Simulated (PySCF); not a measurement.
F3Si, SMILES [Si](F)(F)F (connectivity only; charge and spin as stated), charge +1, multiplicity 1.

Geometry optimised at TPSSh-D3(BJ)/def2-TZVP. The spin state was assumed, not searched. The isomer is the one that the SMILES or the coordinates give; other isomers of the formula were not compared.

Two levels are set side by side: PBE/def2-TZVPD (PySCF) and CAM-B3LYP/def2-TZVPD (PySCF). Same geometry, gas phase. Differences are taken from unrounded values.

```json
[
 {"quantity": "orbital gap (eV)", "CAM-B3LYP": "13.23"},
 {"quantity": "highest occupied level (eV)", "CAM-B3LYP": "-22.00"},
 {"quantity": "lowest empty level (eV)", "CAM-B3LYP": "-8.78"},
 {"quantity": "mean polarisability (bohr³)", "CAM-B3LYP": "17.6"}
]
```

Question: What does PBE give, and how far is it from CAM-B3LYP? (The exact figures need the calculation; the answer reports its results.)

Answer: 
| quantity | PBE | PBE minus CAM-B3LYP |
|---|---|---|
| orbital gap (eV) | 7.45 | -5.78 |
| highest occupied level (eV) | -18.26 | 3.75 |
| lowest empty level (eV) | -10.81 | -2.03 |
| mean polarisability (bohr³) | 18.9 | 1.4 |

PBE's occupied levels lie high since its potential decays too fast outside the molecule; exact exchange lowers them and widens the gap. PBE's more diffuse valence density responds more strongly to a field. Differences between two approximate levels are no errors against the true value.

Rough cost on one machine, each run with all the roots and properties that it gave: CAM-B3LYP against PBE within a factor of 2.
